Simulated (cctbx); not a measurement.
**A crystallographic session in cctbx: YbMg**

Library: cctbx 2025.11. The data are simulated by the first script.

## 1. Simulate the data

run.py:

```python
from cctbx import adptbx, crystal, miller, sgtbx, xray
from cctbx.array_family import flex
from iotbx.shelx import hklf
from scitbx import matrix
import scitbx.random

cs = crystal.symmetry(unit_cell=(3.778, 3.778, 3.778, 90, 90, 90), space_group_symbol='Hall: -P 4 2 3')  # Pm-3m
atoms = [  # label, site, U (iso, or U11 U22 U33 U12 U13 U23 in A^2), occupancy
    ("Yb1", (0.5, 0.5, 0.5), (0.0132, 0.0132, 0.0132, -0.0000, -0.0000, 0.0000), 1),
    ("Mg1", (0, 0, 0), (0.0211, 0.0211, 0.0211, 0.0000, 0.0000, 0.0000), 1),
]
xs = xray.structure(crystal_symmetry=cs)
for label, site, u, occ in atoms:
    u = adptbx.u_cif_as_u_star(cs.unit_cell(), u) if isinstance(u, tuple) else u
    xs.add_scatterer(xray.scatterer(label, site=site, u=u, occupancy=occ))
xs.set_inelastic_form_factors(0.71073, "sasaki")
xs.show_summary()
p1 = xs.expand_to_p1()
ms = miller.build_set(p1, anomalous_flag=True, d_min=0.8)
flex.set_random_seed(988724)
scitbx.random.set_random_seed(988724)
ms = ms.select(flex.random_double(ms.size()) < 0.95)
i = ms.structure_factors_from_scatterers(p1, algorithm="direct").f_calc().as_intensity_array().data()
i = i * 5000 / flex.max(i)
sig = flex.sqrt(i + flex.pow2(0.06 * i) + 15 ** 2)
noise = scitbx.random.variate(scitbx.random.normal_distribution())(i.size())
data = ms.array(data=i + sig * noise, sigmas=sig).set_observation_type_xray_intensity()
with open("data.hkl", "w") as f:
    data.export_as_shelx_hklf(f)
print("reflections written:", data.size(), " <I/sigma> = %.1f" % flex.mean(data.data() / data.sigmas()))
for h, a, b in list(data.sort("data"))[:12]:
    print("%4d%4d%4d %9.1f %7.1f" % (h + (a, b)))
```

```console
$ python run.py
```

```text
Number of scatterers: 2
At special positions: 2
Unit cell: (3.778, 3.778, 3.778, 90, 90, 90)
Space group: P m -3 m (No. 221)
reflections written: 437  <I/sigma> = 14.4
   0  -1  -1    5802.8   308.6
   0   1   1    5422.1   308.6
  -1   1   0    5133.5   308.6
   1   0   1    5119.9   308.6
   1   0  -1    5102.3   308.6
   1   1   0    5004.5   308.6
  -1   0  -1    4939.1   308.6
  -1  -1   0    4937.0   308.6
  -1   0   1    4747.4   308.6
   1  -1   0    4597.5   308.6
   0   1  -1    4555.0   308.6
  -2   0   0    4152.4   237.5
```

It took 0.26 s on 1 thread of Arm Neoverse V2, with other jobs on the host, peak memory 0.07 GiB.

## 2. Symmetry

run.py:

```python
from cctbx import crystal, sgtbx, statistics
from cctbx.array_family import flex
from iotbx.shelx import hklf

p1 = crystal.symmetry(unit_cell=(3.778, 3.778, 3.778, 90, 90, 90), space_group_symbol="P 1")
raw = hklf.reader(file_name="data.hkl").as_miller_arrays(crystal_symmetry=p1, anomalous=True)[0]
print(raw.size(), "reflections to d = %.3f A" % raw.d_min())
isig = raw.data() / raw.sigmas()
print("centring   violations  <I/sigma> of those")
best = "P"
for c in "ABCIRF":
    a = raw.customized_copy(space_group_info=sgtbx.space_group_info("Hall: %s 1" % c)).sys_absent_flags().data()
    m = flex.mean(isig.select(a))
    print("%5s %10d of %5d %8.1f" % (c, (isig.select(a) > 4).count(True), a.count(True), m))
    if (isig.select(a) > 4).count(True) < 0.01 * a.count(True):
        best = c
raw = raw.select(~raw.customized_copy(space_group_info=sgtbx.space_group_info("Hall: %s 1" % best)).sys_absent_flags().data())
isig = raw.data() / raw.sigmas()
rows = []
for s in sgtbx.space_group_symbol_iterator():
    g = sgtbx.space_group(s)
    if g.conventional_centring_type_symbol() != best or not g.is_compatible_unit_cell(p1.unit_cell(), 1e-3, 0.02):
        continue
    rows.append((s, g))
print("Laue class    unique    Rint  (classes that these axes allow; Friedel mates merged)")
rint = {}
for s, g in rows:
    laue = g.build_derived_patterson_group()
    key = laue.type().hall_symbol()
    if key not in rint:
        m = raw.customized_copy(space_group_info=laue.info(), anomalous_flag=False).merge_equivalents()
        rint[key] = m.r_int()
        print("%-14s %6d %7.3f" % (laue.type().lookup_symbol(), m.array().size(), m.r_int()))
floor = min(rint.values())
good = [(s, g) for s, g in rows if rint[g.build_derived_patterson_group().type().hall_symbol()] < 2 * floor + 0.03]
top = max(g.build_derived_patterson_group().order_z() for s, g in good)
print("space group    extra absences  I>4sigma  <I/sigma>")
for s, g in good:
    laue = g.build_derived_patterson_group()
    if laue.order_z() != top:
        continue
    a = raw.customized_copy(space_group_info=g.info()).sys_absent_flags().data()
    a &= ~raw.customized_copy(space_group_info=laue.info()).sys_absent_flags().data()
    bad = (isig.select(a) > 4).count(True)
    if bad <= 0.03 * a.count(True):
        print("%-16s %8d %10d %9s  %s" % (s.universal_hermann_mauguin(), a.count(True), bad, "%.1f" % flex.mean(isig.select(a)) if a.count(True) else "-", "centric" if g.is_centric() else "acentric"))
laue = max(good, key=lambda t: t[1].build_derived_patterson_group().order_z())[1].build_derived_patterson_group()
f = raw.customized_copy(space_group_info=laue.info(), anomalous_flag=False).merge_equivalents().array().eliminate_sys_absent().f_sq_as_f()
f.set_observation_type_xray_amplitude()
bins = max(3, min(8, f.size() // 12))
f.setup_binner(n_bins=bins)
w = statistics.wilson_plot(f, {e: n / laue.order_z() for e, n in {'Yb': 1.0, 'Mg': 1.0}.items()}, e_statistics=True)
print("Wilson B = %.2f A^2   <|E^2-1|> = %.3f (0.968 centric, 0.736 acentric)   E^2>4: %.1f %%" % (w.wilson_b, w.mean_e_sq_minus_1, w.percent_e_sq_gt_2))
print("shell (A)         n   <I/sigma>")
m = raw.customized_copy(space_group_info=laue.info(), anomalous_flag=False).merge_equivalents().array().eliminate_sys_absent()
for b in m.setup_binner(n_bins=bins).range_used():
    sel = m.binner().selection(b)
    print("%5.2f - %4.2f %6d %8.1f" % (min(m.binner().bin_d_range(b)[0] if m.binner().bin_d_range(b)[0] > 0 else 99, 99), m.binner().bin_d_range(b)[1], sel.count(True), flex.mean((m.data() / m.sigmas()).select(sel))))
```

```console
$ python run.py
```

```text
437 reflections to d = 0.805 A
centring   violations  <I/sigma> of those
    A        217 of   217     14.5
    B        220 of   220     14.4
    C        221 of   221     14.5
    I        226 of   226     14.0
    R        295 of   295     14.5
    F        329 of   329     14.4
Laue class    unique    Rint  (classes that these axes allow; Friedel mates merged)
P -1              230   0.034
P 1 2/m 1         134   0.044
P 1 1 2/m         134   0.044
P 2/m 1 1         134   0.041
P m m m            86   0.047
P 4/m              69   0.049
P 4/m m m          51   0.050
R -3 :R            78   0.048
R -3 m :R          53   0.050
P m -3             30   0.051
P m -3 m           23   0.052
space group    extra absences  I>4sigma  <I/sigma>
P 4 3 2                 0          0         -  acentric
P -4 3 m                0          0         -  acentric
P m -3 m                0          0         -  centric
Wilson B = 1.28 A^2   <|E^2-1|> = 0.610 (0.968 centric, 0.736 acentric)   E^2>4: 0.0 %
shell (A)         n   <I/sigma>
 3.78 - 1.15     10     53.4
 1.15 - 0.92      5     55.7
 0.92 - 0.81      8     63.8
```

Time: 0.46 s.

## 3. Charge flipping

run.py:

```python
import itertools
from cctbx import crystal, maptbx
from cctbx.array_family import flex
from iotbx.shelx import hklf
from smtbx.ab_initio import charge_flipping as cf

cs = crystal.symmetry(unit_cell=(3.778, 3.778, 3.778, 90, 90, 90), space_group_symbol='Hall: -P 4 2 3')  # Pm-3m
raw = hklf.reader(file_name="data.hkl").as_miller_arrays(crystal_symmetry=cs, anomalous=True)[0]
merged = raw.eliminate_sys_absent().merge_equivalents()
fo2 = merged.array().set_observation_type_xray_intensity()
f = fo2.average_bijvoet_mates().f_sq_as_f().resolution_filter(d_min=0.8)
p1 = f.expand_to_p1()
p1.setup_binner_counting_sorted(reflections_per_bin=max(40, p1.size() // 12))
work = p1.array(data=p1.data() / p1.amplitude_quasi_normalisations().data())
flex.set_random_seed(54685)
it = cf.weak_reflection_improved_iterator(delta=None, weak_reflection_fraction=0.3)
it.start(work, phases=flex.random_double(p1.size()) * 6.2832, f_000=0)
it.delta = 1.2 * it.rho_map.sigma()
print("cycle      R  skewness")
for n, st in enumerate(itertools.islice(it, 200)):
    if n % 16 == 0:
        print("%5d %6.3f %8.2f" % (n, st.r1_factor(), st.rho_map.skewness()))
rho = p1.phase_transfer(it.f_calc).fft_map().apply_volume_scaling()
polish = cf.low_density_elimination_iterator(constant_rho_c=rho.sigma())
polish.start(f_obs=p1, phases=it.f_calc, f_000=0)
for _ in range(8):
    next(polish)
print("origin shift          correlation  skewness")
maps = []
for fc, shift, cc in itertools.islice(cf.f_calc_symmetrisations(f, polish.f_calc, 0), 4):
    m = f.phase_transfer(fc).fft_map(symmetry_flags=maptbx.use_space_group_symmetry, resolution_factor=0.25).apply_sigma_scaling()
    maps.append((m.skewness(), cc, m))
    print("%6.3f %6.3f %6.3f %10.3f %9.2f" % (tuple(shift) + (cc, m.skewness())))
skew, cc, m = max((t for t in maps if t[1] > maps[0][1] - 0.04), key=lambda t: t[0])
print("taken: symmetry correlation %.3f, skewness %.2f" % (cc, skew))
peaks = m.peak_search(parameters=maptbx.peak_search_parameters(min_distance_sym_equiv=0.9, max_clusters=7)).all()
sps = cs.special_position_settings(min_distance_sym_equiv=0.5)
print("peak      x       y       z  mult  height/sigma")
for k, (x, h) in enumerate(zip(peaks.sites(), peaks.heights())):
    ss = sps.site_symmetry(x)
    print("Q%-3d %7.4f %7.4f %7.4f %4d %8.1f" % ((k + 1,) + tuple(t % 1 for t in ss.exact_site()) + (ss.multiplicity(), h)))
```

```console
$ python run.py
```

```text
cycle      R  skewness
    0  0.413     0.16
   16  0.365     1.56
   32  0.265     4.76
   48  0.281     3.57
   64  0.283     3.83
   80  0.337     2.82
   96  0.261     4.48
  112  0.307     3.37
  128  0.267     4.18
  144  0.225     5.68
  160  0.309     4.49
  176  0.310     4.00
  192  0.265     3.39
origin shift          correlation  skewness
 0.135  0.136  0.569      0.853      0.45
 0.301  0.103  0.455      0.909      3.97
 0.032  0.231 -0.018      0.880     -0.28
 0.171  0.010  0.358      0.874      1.77
taken: symmetry correlation 0.909, skewness 3.97
peak      x       y       z  mult  height/sigma
Q1    0.5000  0.5000  0.5000    1     13.2
Q2    0.0000  0.0000  0.0000    1      2.3
Q3    0.3227  0.3227  0.3227    8      1.4
Q4    0.1221  0.5000  0.5000    6      1.2
Q5    0.0000  0.2948  0.2948   12      1.1
Q6    0.0000  0.0000  0.3662    6      0.9
```

Time: 0.95 s.

## 4. Refinement (model from the peaks)

run.py:

```python
import math
from cctbx import adptbx, crystal, maptbx, sgtbx, xray
from cctbx.array_family import flex
from cctbx.xray import observations
from iotbx.shelx import hklf
from scitbx.lstbx import normal_eqns_solving
from smtbx import absolute_structure, utils
from smtbx.refinement import constraints, least_squares

cs = crystal.symmetry(unit_cell=(3.778, 3.778, 3.778, 90, 90, 90), space_group_symbol='Hall: -P 4 2 3')  # Pm-3m
atoms = [  # label, site, U (iso, or U11 U22 U33 U12 U13 U23 in A^2), occupancy
    ("Yb1", (0.5, 0.5, 0.5), 0.0200, 1),
    ("Mg1", (0, 0, 0), 0.0200, 1),
]
xs = xray.structure(crystal_symmetry=cs)
for label, site, u, occ in atoms:
    u = adptbx.u_cif_as_u_star(cs.unit_cell(), u) if isinstance(u, tuple) else u
    xs.add_scatterer(xray.scatterer(label, site=site, u=u, occupancy=occ))
xs.set_inelastic_form_factors(0.71073, "sasaki")
raw = hklf.reader(file_name="data.hkl").as_miller_arrays(crystal_symmetry=cs, anomalous=True)[0]
merged = raw.eliminate_sys_absent().merge_equivalents()
fo2 = merged.array().set_observation_type_xray_intensity()
print("Rint %.3f, %d unique reflections to %.2f A" % (merged.r_int(), fo2.size(), fo2.d_min()))
for sc in xs.scatterers():
    sc.flags.set_grad_site(True)
    sc.flags.set_grad_u_aniso(sc.flags.use_u_aniso())
    sc.flags.set_grad_u_iso(sc.flags.use_u_iso())
obs = fo2.as_xray_observations()
extra = {}
rep = constraints.reparametrisation(xs, [], utils.connectivity_table(xs), **extra)
ls = least_squares.crystallographic_ls(obs, rep, weighting_scheme=least_squares.mainstream_shelx_weighting(a=0, b=0))
print("cycle     R1     wR2    GooF  max shift (A)")
for cycle in range(6):
    ls.build_up()
    r1, wr2, goof = ls.r1_factor(cutoff_factor=2)[0], ls.wR2(), ls.goof()
    old = xs.sites_cart()
    normal_eqns_solving.levenberg_marquardt_iterations(ls, n_max_iterations=3, tau=0.0001, step_threshold=1e-7)
    big = flex.max((xs.sites_cart() - old).norms())
    print("%4d %7.4f %7.4f %7.3f %9.5f" % (cycle + 1, r1, wr2, goof, big))
    ls.build_up(objective_only=True)
    if abs(ls.wR2() - wr2) < 5e-5 and big < 5e-4:
        break
ls.build_up()
print("final R1 %.4f wR2 %.4f GooF %.3f  parameters %d  data/parameter %.1f" % (ls.r1_factor(cutoff_factor=2)[0], ls.wR2(), ls.goof(), ls.n_parameters, fo2.size() / ls.n_parameters))
cov = ls.covariance_matrix_and_annotations()
su = dict(zip(cov.annotations, (math.sqrt(max(v, 0)) for v in cov.matrix.matrix_packed_u_diagonal())))
a2 = cs.unit_cell().reciprocal_parameters()[0] ** -2
print("atom        x        y        z      Ueq    occ   su(xyz)  su(Uiso or U11)")
for sc in xs.scatterers():
    s = max(su.get(sc.label + k, 0) for k in (".x", ".y", ".z"))
    npd = "" if sc.is_positive_definite_u(cs.unit_cell()) else "  NPD"
    print("%-5s %8.5f %8.5f %8.5f %8.4f %6.3f %8.5f %7.4f%s" % ((sc.label,) + sc.site + (sc.u_iso_or_equiv(cs.unit_cell()), sc.occupancy, s, su.get(sc.label + ".uiso", su.get(sc.label + ".u11", 0) * a2), npd)))
fo = fo2.f_sq_as_f()
fc = fo.structure_factors_from_scatterers(xs, algorithm="direct").f_calc()
diff = fo.f_obs_minus_f_calc(1 / math.sqrt(ls.scale_factor()), fc).average_bijvoet_mates()
m = diff.fft_map(symmetry_flags=maptbx.use_space_group_symmetry, resolution_factor=0.25).apply_volume_scaling()
print("difference map: max %.2f min %.2f rms %.2f" % (m.statistics().max(), m.statistics().min(), m.statistics().sigma()))
peaks = m.peak_search(parameters=maptbx.peak_search_parameters(min_distance_sym_equiv=0.6, max_clusters=5)).all()
near = xs.closest_distances(peaks.sites(), distance_cutoff=4)
sps = cs.special_position_settings(min_distance_sym_equiv=0.5)
for k, (x, h) in enumerate(zip(peaks.sites(), peaks.heights())):
    ss = sps.site_symmetry(x)
    print("Q%-3d %7.4f %7.4f %7.4f %4d %7.2f  %.2f A from %s" % ((k + 1,) + tuple(t % 1 for t in ss.exact_site()) + (ss.multiplicity(), h, near.smallest_distances[k], xs.scatterers()[near.i_seqs[k]].label)))
```

```console
$ python run.py
```

```text
Rint 0.052, 23 unique reflections to 0.81 A
cycle     R1     wR2    GooF  max shift (A)
   1  0.0562  0.1205   7.619   0.00000
   2  0.0079  0.0157   0.996   0.00000
final R1 0.0079 wR2 0.0157 GooF 0.996  parameters 2  data/parameter 11.5
atom        x        y        z      Ueq    occ   su(xyz)  su(Uiso or U11)
Yb1    0.50000  0.50000  0.50000   0.0130  1.000  0.00000  0.0002
Mg1    0.00000  0.00000  0.00000   0.0201  1.000  0.00000  0.0009
difference map: max 0.25 min -0.57 rms 0.11
Q1    0.0000  0.3530  0.5000   12    0.25  1.97 A from Yb1
Q2    0.3015  0.3015  0.5000   12    0.13  1.06 A from Yb1
Q3    0.0000  0.0000  0.0000    1    0.11  0.00 A from Mg1
Q4    0.1332  0.1332  0.2936   24    0.09  1.32 A from Mg1
Q5    0.0000  0.1394  0.5000   12    0.07  1.96 A from Mg1
```

Time: 0.46 s.

## 5. Refinement (anisotropic displacement)

run.py, as its changes from the last script of this kind:

```diff
@@ -12,2 +12,2 @@
-    ("Yb1", (0.5, 0.5, 0.5), 0.0200, 1),
-    ("Mg1", (0, 0, 0), 0.0200, 1),
+    ("Yb1", (0.5, 0.5, 0.5), 0.0130, 1),
+    ("Mg1", (0, 0, 0), 0.0201, 1),
@@ -19,0 +20 @@
+xs.convert_to_anisotropic()
@@ -33 +34 @@
-for cycle in range(6):
+for cycle in range(8):
@@ -37 +38 @@
-    normal_eqns_solving.levenberg_marquardt_iterations(ls, n_max_iterations=3, tau=0.0001, step_threshold=1e-7)
+    normal_eqns_solving.levenberg_marquardt_iterations(ls, n_max_iterations=3, tau=1e-06, step_threshold=1e-7)
@@ -58 +59 @@
-peaks = m.peak_search(parameters=maptbx.peak_search_parameters(min_distance_sym_equiv=0.6, max_clusters=5)).all()
+peaks = m.peak_search(parameters=maptbx.peak_search_parameters(min_distance_sym_equiv=0.6, max_clusters=6)).all()
```

```console
$ python run.py
```

```text
Rint 0.052, 23 unique reflections to 0.81 A
cycle     R1     wR2    GooF  max shift (A)
   1  0.0079  0.0157   0.996   0.00000
final R1 0.0079 wR2 0.0157 GooF 0.996  parameters 2  data/parameter 11.5
atom        x        y        z      Ueq    occ   su(xyz)  su(Uiso or U11)
Yb1    0.50000  0.50000  0.50000   0.0130  1.000  0.00000  0.0002
Mg1    0.00000  0.00000  0.00000   0.0201  1.000  0.00000  0.0009
difference map: max 0.25 min -0.57 rms 0.11
Q1    0.0000  0.3530  0.5000   12    0.25  1.97 A from Yb1
Q2    0.3015  0.3015  0.5000   12    0.13  1.06 A from Yb1
Q3    0.0000  0.0000  0.0000    1    0.11  0.00 A from Mg1
Q4    0.1332  0.1332  0.2936   24    0.09  1.32 A from Mg1
Q5    0.0000  0.1394  0.5000   12    0.07  1.96 A from Mg1
```

Run time: 0.41 s on 1 thread of Arm Neoverse V2, on a shared host, peak memory 0.09 GiB.

[Logs are printed without paths, hosts, clocks, repeated set-up lines and the standing remarks that a program may print on its own settings, such as how far it seeks lower states.]
